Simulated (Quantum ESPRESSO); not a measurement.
How field gradients follow strain in Rb2NaYF6 (Fm-3m)

```
NaRb2YF6
1.0
    0.00000     4.51342     4.51342
    4.51342     0.00000     4.51342
    4.51342     4.51342     0.00000
Rb Na Y F
2 1 1 6
Cartesian
  6.77014   6.77014   6.77014
  2.25671   2.25671   2.25671
  4.51342   4.51342   4.51342
  0.00000   0.00000   0.00000
  2.17785   4.51343   4.51343
  6.84900   4.51342   4.51342
  4.51343   2.17785   4.51342
  4.51342   6.84900   4.51342
  4.51342   4.51342   2.17785
  4.51342   4.51342   6.84900
```
The cell was made here from a computed Materials Project entry: atoms relaxed in the unchanged cell (PBE without dispersion, pw.x of a modified build of Quantum ESPRESSO, symmetry kept). The parent is Rb2NaYF6 in Fm-3m; whether this form has been observed was not checked. Stability against distortions was not tested. The run has no spin polarisation.

The last row's change in full: strained by +2 % along the cube axis and by -1 % across it, atoms relaxed (PBE, pw.x of Quantum ESPRESSO); the other rows go along the same path.

Method: field gradients by a PBE PAW density (pw.x of Quantum ESPRESSO, JTH datasets) with the all-electron reconstruction of Petrilli and co-workers, 30 Ha, k-mesh 5×5×5 through Γ. Values are those of the named site's first atom. Cores are frozen. Against all-electron runs on small test molecules, this scheme's |Vzz| missed by −6 to +4 % (−29 % in KF) on F. Rb, Na, Y had no test against all-electron runs.

Unchanged cell: Vzz Na (a.u.) = 0.000, Vzz Y (a.u.) = 0.000, Vzz F1 (a.u.) = 0.084, Vzz F2 (a.u.) = 0.084.

How do these values move along the path (axial strain (%): -2, +2)?


```json
[
 {"axial strain (%)": "-2", "Vzz Na (a.u.)": "-0.069", "Vzz Y (a.u.)": "-0.146", "Vzz F1 (a.u.)": "0.091", "Vzz F2 (a.u.)": "0.065"},
 {"axial strain (%)": "0", "Vzz Na (a.u.)": "0.000", "Vzz Y (a.u.)": "0.000", "Vzz F1 (a.u.)": "0.084", "Vzz F2 (a.u.)": "0.084"},
 {"axial strain (%)": "+2", "Vzz Na (a.u.)": "0.064", "Vzz Y (a.u.)": "0.127", "Vzz F1 (a.u.)": "0.076", "Vzz F2 (a.u.)": "0.097"}
]
```

As single numbers, gradients under 0.02 a.u. lie near what cutoff and mesh leave (some 0.003 a.u. in our sweeps); these rows share cutoff and mesh counts, so their differences are steadier.
